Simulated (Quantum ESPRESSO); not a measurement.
Worked example: dielectric-response calculation of KCl (Fm-3m, 2 atoms in the cell) in Quantum ESPRESSO.

Level of theory: PBE, SSSP 1.1.2 efficiency (PBE) pseudopotentials (plane waves; Quantum ESPRESSO 7.5).

```
KCl
1.0
    0.00000     3.13557     3.13557
    3.13557     0.00000     3.13557
    3.13557     3.13557     0.00000
K Cl
1 1
Direct
  0.00000   0.00000   0.00000
  0.50000   0.50000   0.50000
```

Reference input (self-consistent single point, DFT, PBE, plane waves, SSSP 1.1.2 efficiency (PBE) pseudopotentials): ecutwfc = 50 Ry; ecutrho = 400 Ry; occupations = smearing; smearing = fd; degauss = 0.00147 Ry; potentials = {K: K.pbe-spn-kjpaw_psl.1.0.0.UPF, Cl: cl_pbe_v1.4.uspp.F.UPF}; K_POINTS = automatic 3 3 3 0 0 0; conv_thr = 1e-09 Ry; mixing_beta = 0.5. This run's input differs from it in these lines:

```diff
@@ -11,7 +11,6 @@
     ntyp = 2
-    ecutwfc = 50
-    ecutrho = 400
-    occupations = 'smearing'
-    smearing = 'fd'
-    degauss = 0.00147
+    ecutwfc = 65
+    ecutrho = 520
+    occupations = 'fixed'
+    nbnd = 16
 /
```

Step 2 (ph.x):

```fortran
phonons at the zone centre
&INPUTPH
    outdir = './tmp'
    tr2_ph = 1.0d-14
    trans = .false.
    epsil = .true.
    zeu = .true.
/
0.0 0.0 0.0
```

The program printed (abridged):

Output of step 1:

```
     Self-consistent Calculation

     iteration #  1     ecut=    65.00 Ry     beta= 0.50

     Threshold (ethr) on eigenvalues was too large:
     Diagonalizing with lowered threshold

     negative rho (up, down):  1.532E-02 0.000E+00

     total energy              =    -146.57470654 Ry
     estimated scf accuracy    <       0.07088338 Ry

     iteration #  2     ecut=    65.00 Ry     beta= 0.50

     negative rho (up, down):  1.490E-02 0.000E+00

     total energy              =    -146.59050577 Ry
     estimated scf accuracy    <       0.00370548 Ry

     iteration #  3     ecut=    65.00 Ry     beta= 0.50

     negative rho (up, down):  1.447E-02 0.000E+00

     total energy              =    -146.59115241 Ry
     estimated scf accuracy    <       0.00087981 Ry

   [... 4 blocks of this kind left out ...]

     iteration #  8     ecut=    65.00 Ry     beta= 0.50

     negative rho (up, down):  1.453E-02 0.000E+00

     total energy              =    -146.59124396 Ry
     estimated scf accuracy    <          1.4E-09 Ry

     iteration #  9     ecut=    65.00 Ry     beta= 0.50

     negative rho (up, down):  1.453E-02 0.000E+00
     End of self-consistent calculation

     highest occupied, lowest unoccupied level (ev):     0.9807    6.2042

!    total energy              =    -146.59124397 Ry
     estimated scf accuracy    <          4.7E-11 Ry

     convergence has been achieved in   9 iterations

     negative rho (up, down):  1.453E-02 0.000E+00

     Forces acting on atoms (cartesian axes, Ry/au):

     atom    1 type  1   force =     0.00000000   -0.00000000   -0.00000000
     atom    2 type  2   force =     0.00000000    0.00000000    0.00000000

     Total force =     0.000000     Total SCF correction =     0.000000

     negative rho (up, down):  1.453E-02 0.000E+00
          total   stress  (Ry/bohr**3)                   (kbar)     P=        9.71
   0.00006601   0.00000000   0.00000000            9.71        0.00        0.00
   0.00000000   0.00006601   0.00000000            0.00        9.71        0.00
   0.00000000   0.00000000   0.00006601            0.00        0.00        9.71

   JOB DONE.
```

Output of step 2:

```
     Reading xml data from directory:

     ./tmp/pwscf.save/
     file K.pbe-spn-kjpaw_psl.1.0.0.UPF: wavefunction(s)  3S renormalized

     G-vector sticks info
     --------------------
     sticks:   dense  smooth     PW     G-vecs:    dense   smooth      PW
     Sum        2527    1261    361                83323    29603    4477

     negative rho (up, down):  1.453E-02 0.000E+00
     Reading collected, re-writing distributed wavefunctions in ./tmp/

     Number and degeneracy of irreps per q-point
       N         xq(1)         xq(2)         xq(3)   N irreps
       1   0.000000000   0.000000000   0.000000000       2
        3   3

     Calculation of q =    0.0000000   0.0000000   0.0000000

     phonons at the zone centre

     bravais-lattice index     =            0
     lattice parameter (alat)  =       8.3797  a.u.
     unit-cell volume          =     416.0773 (a.u.)^3
     number of atoms/cell      =            2
     number of atomic types    =            2
     kinetic-energy cut-off    =      65.0000  Ry
     charge density cut-off    =     520.0000  Ry
     convergence threshold     =      1.0E-14
     beta                      =       0.7000
     number of iterations used =            4
     Exchange-correlation= PBE
                           (   1   4   3   4   0   0   0)

     crystal axes: (cart. coord. in units of alat)
               a(1) = (  0.0000  0.7071  0.7071 )
               a(2) = (  0.7071  0.0000  0.7071 )
               a(3) = (  0.7071  0.7071  0.0000 )

     reciprocal axes: (cart. coord. in units 2 pi/alat)
               b(1) = ( -0.7071  0.7071  0.7071 )
               b(2) = (  0.7071 -0.7071  0.7071 )
               b(3) = (  0.7071  0.7071 -0.7071 )

     Atoms inside the unit cell:

     Cartesian axes

     site n.  atom      mass           positions (alat units)
        1  K      39.0983   tau(    1) = (    0.00000    0.00000    0.00000  )
        2  Cl     35.4500   tau(    2) = (    0.70711    0.70711    0.70711  )

     49 Sym.Ops. (with q -> -q+G )

     G cutoff =  924.9174  (  83323 G-vectors)     FFT grid: ( 64, 64, 64)
     number of k points=     4
                       cart. coord. in units 2pi/alat
        k(    1) = (   0.0000000   0.0000000   0.0000000), wk =   0.0740741
        k(    2) = (   0.2357023   0.2357023  -0.2357023), wk =   0.5925926
        k(    3) = (   0.4714045   0.0000000   0.0000000), wk =   0.4444444
        k(    4) = (  -0.0000000  -0.4714045   0.4714045), wk =   0.8888889

     ./K.pbe-spn-kjpaw_psl.1.0.0.UPF
     Pseudo is Projector augmented-wave + core cor, Zval =  9.0
     Shape of augmentation charge: PSQ
     Using radial grid of 1165 points,  6 beta functions with:
     Q(r) pseudized with 0 coefficients

     ./cl_pbe_v1.4.uspp.F.UPF
     Pseudo is Ultrasoft + core correction, Zval =  7.0
     Using radial grid of  909 points,  6 beta functions with:
     Q(r) pseudized with  8 coefficients,  rinner =    1.300   1.300   1.300
                                                       1.300   1.300

     Mode symmetry, O_h (m-3m)  point group:

     Electric field:
     Dielectric constant
     Born effective charges as d Force / d E

     Atomic displacements:
     There are    2 irreducible representations

     Representation     1      3 modes -  To be done

     Representation     2      3 modes -  To be done

     Electric Fields Calculation

      iter #   1   av.it.:   5.8
      thresh= 1.000E-02 alpha_mix =  0.700 |ddv_scf|^2 =  3.876E-08

      iter #   2   av.it.:  12.1
      thresh= 1.969E-05 alpha_mix =  0.700 |ddv_scf|^2 =  4.989E-09

   [... 3 blocks of this kind left out ...]

      iter #   6   av.it.:  12.0
      thresh= 3.556E-08 alpha_mix =  0.700 |ddv_scf|^2 =  7.456E-16

     End of electric fields calculation

          Dielectric constant in cartesian axis

          (       2.379384846       0.000000000       0.000000000 )
          (       0.000000000       2.379384846       0.000000000 )
          (      -0.000000000       0.000000000       2.379384846 )

          Effective charges (d Force / dE) in cartesian axis without acoustic sum rule applied (asr)

           atom    1  K     Mean Z*:        1.12276
      Ex  (        1.12276        0.00000       -0.00000 )
      Ey  (        0.00000        1.12276       -0.00000 )
      Ez  (        0.00000       -0.00000        1.12276 )
           atom    2  Cl    Mean Z*:       -1.16104
      Ex  (       -1.16104        0.00000        0.00000 )
      Ey  (        0.00000       -1.16104        0.00000 )
      Ez  (        0.00000        0.00000       -1.16104 )

          Effective charges Sum: Mean:       -0.03828
             -0.03828        0.00000        0.00000
              0.00000       -0.03828        0.00000
              0.00000        0.00000       -0.03828

          Effective charges (d Force / dE) in cartesian axis with asr applied:
           atom    1  K     Mean Z*:        1.14190
      E*x (        1.14190       -0.00000       -0.00000 )
      E*y (       -0.00000        1.14190       -0.00000 )
      E*z (       -0.00000       -0.00000        1.14190 )
           atom    2  Cl    Mean Z*:       -1.14190
      E*x (       -1.14190        0.00000        0.00000 )
      E*y (        0.00000       -1.14190        0.00000 )
      E*z (        0.00000        0.00000       -1.14190 )
   JOB DONE.
```

The run converged in 9 iterations. 

Summary of the result:
| Quantity | Value |
|---|---|
| Free energy E − TS | -1994.4755 eV |
| Top of the valence band (on the code's own zero) | 0.98 eV |
| Gap on the k-point mesh | 5.22 eV |
| Pressure | 0.97 GPa |
| ε∞ at this k-point mesh, which may be far from converged in small-gap cells (xx, yy, zz) | 2.38, 2.38, 2.38 |
| Born charges at this mesh (mean of the diagonal, e) | K 1.14, Cl -1.14 |

The starting cell has typed, rounded lattice constants, without a prior relaxation at this level. Its lattice was rescaled by up to half a per cent.
